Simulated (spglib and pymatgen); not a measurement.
## Nd$_{2}$(Al$_{3}$Ir)$_{3}$: one structure

An unreduced description of a crystal follows.

```
Nd2(Al3Ir)3
1.0
    7.27352    -7.01128    -6.84555
   11.21035    -4.77109    -0.69893
   -7.99914    -0.34918     5.25060
Al Ir Nd
18 6 4
Direct
  0.88692   0.93298   0.26258
  0.55484   0.60090   0.59842
  0.21640   0.93934   0.74192
  0.68323   0.80459   0.75225
  0.09750   0.59694   0.95887
  0.54848   0.27142   0.40608
  0.54848   0.27142   0.76258
  0.88619   0.60163   0.45663
  0.21244   0.48200   0.45887
  0.88619   0.60163   0.04787
  0.21713   0.27069   0.95663
  0.42009   0.06773   0.25225
  0.55484   0.60090   0.24192
  0.89088   0.39032   0.54563
  0.21640   0.93934   0.09842
  0.00582   0.27538   0.04563
  0.21713   0.27069   0.54787
  0.88692   0.93298   0.90608
  0.55166   0.93616   0.00225
  0.22284   0.60734   0.84461
  0.88048   0.26498   0.65989
  0.88048   0.26498   0.15989
  0.55166   0.93616   0.50225
  0.22284   0.60734   0.34461
  0.55669   0.60679   0.92791
  0.88103   0.93113   0.57659
  0.54663   0.26553   0.07659
  0.22229   0.94119   0.42791
```

**Question.** Determine the space group and list the independent atoms.

**Answer.** Orthorhombic, point group mmm, Pearson symbol oS56; the primitive cell holds 28 atoms. Sites, in one of the equivalent choices of origin:

Space group Cmcm (No. 63); a = 13.0648 Å, b = 7.6353 Å, c = 9.5748 Å, α = 90.00°, β = 90.00°, γ = 90.00°

| atom | site | symmetry | x | y | z |
|---|---|---|---|---|---|
| Nd | 8g | ..m | 0.3378 | 0.3328 | 0.2500 |
| Al | 4c | m2m | 0.0000 | 0.1316 | 0.2500 |
| Al | 16h | 1 | 0.1660 | 0.1692 | 0.0717 |
| Al | 8f | m.. | 0.0000 | 0.6655 | 0.0456 |
| Al | 8g | ..m | 0.1033 | 0.4425 | 0.2500 |
| Ir | 8e | 2.. | 0.3288 | 0.0000 | 0.0000 |
| Ir | 4a | 2/m.. | 0.0000 | 0.0000 | 0.0000 |

The structure is the DFT-relaxed one (GGA, GGA+U or r2SCAN) of Materials Project entry mp-1209890. (spglib and pymatgen; tolerance 0.01 Å.)
